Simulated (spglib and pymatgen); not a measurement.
## Zn2In2S5: one structure

Space group P6₃mc (No. 186); a = 3.9214 Å, b = 3.9214 Å, c = 31.0452 Å, α = 90.00°, β = 90.00°, γ = 120.00°

| atom | site | symmetry | x | y | z |
|---|---|---|---|---|---|
| Zn | 2b | 3m. | 0.3333 | 0.6667 | 0.3091 |
| Zn | 2b | 3m. | 0.6667 | 0.3333 | 0.0653 |
| In | 2b | 3m. | 0.6667 | 0.3333 | 0.4179 |
| In | 2a | 3m. | 0.0000 | 0.0000 | 0.1885 |
| S | 2b | 3m. | 0.6667 | 0.3333 | 0.3370 |
| S | 2b | 3m. | 0.3333 | 0.6667 | 0.0452 |
| S | 2b | 3m. | 0.3333 | 0.6667 | 0.4515 |
| S | 2b | 3m. | 0.3333 | 0.6667 | 0.2367 |
| S | 2b | 3m. | 0.6667 | 0.3333 | 0.1468 |

Q: List the strongest reflections for Mo Kα radiation (λ = 0.71073 Å).

A: Simulated powder pattern, Mo Kα, λ = 0.71073 Å (kinematic, ideal powder, no thermal factors, no anomalous dispersion; the 30 strongest lines at most, above 1 %, up to 2θ = 45°):

| 2θ (°) | d (Å) | I/Imax (%) | hkl |
|---|---|---|---|
| 2.62 | 15.523 | 13 | (0002) |
| 5.25 | 7.761 | 26 | (0004) |
| 10.51 | 3.881 | 83 | (0008) |
| 12.01 | 3.396 | 15 | (1 0 -1 0) |
| 12.30 | 3.318 | 80 | (1 0 -1 2) |
| 12.65 | 3.227 | 90 | (1 0 -1 3) |
| 13.12 | 3.111 | 46 | (1 0 -1 4) |
| 13.70 | 2.980 | 17 | (1 0 -1 5) |
| 14.38 | 2.839 | 53 | (1 0 -1 6) |
| 15.15 | 2.696 | 12 | (1 0 -1 7) |
| 16.89 | 2.420 | 15 | (1 0 -1 9) |
| 17.84 | 2.291 | 41 | (1 0 -1 10) |
| 18.85 | 2.171 | 32 | (1 0 -1 11) |
| 19.89 | 2.058 | 36 | (1 0 -1 12) |
| 20.88 | 1.961 | 100 | (1 1 -2 0) |
| 20.96 | 1.953 | 13 | (1 0 -1 13) |
| 23.20 | 1.767 | 41 | (1 0 -1 15) |
| 23.43 | 1.750 | 60 | (1 1 -2 8) |
| 24.31 | 1.688 | 13 | (2 0 -2 2) |
| 24.49 | 1.676 | 15 | (2 0 -2 3) |
| 25.45 | 1.613 | 11 | (2 0 -2 6) |
| 27.60 | 1.490 | 11 | (2 0 -2 10) |
| 28.99 | 1.420 | 11 | (2 0 -2 12) |
| 31.41 | 1.313 | 16 | (2 0 -2 15) |
| 32.40 | 1.274 | 12 | (2 1 -3 3) |
| 36.00 | 1.150 | 11 | (2 1 -3 12) |
| 36.59 | 1.132 | 17 | (3 0 -3 0) |
| 38.02 | 1.091 | 17 | (2 1 -3 15) |
| 38.17 | 1.087 | 12 | (3 0 -3 8) |
| 40.79 | 1.020 | 11 | (1 1 -2 26) |

The structure is the DFT-relaxed one (GGA, GGA+U or r2SCAN) of Materials Project entry mp-560806. (spglib and pymatgen; tolerance 0.01 Å.)
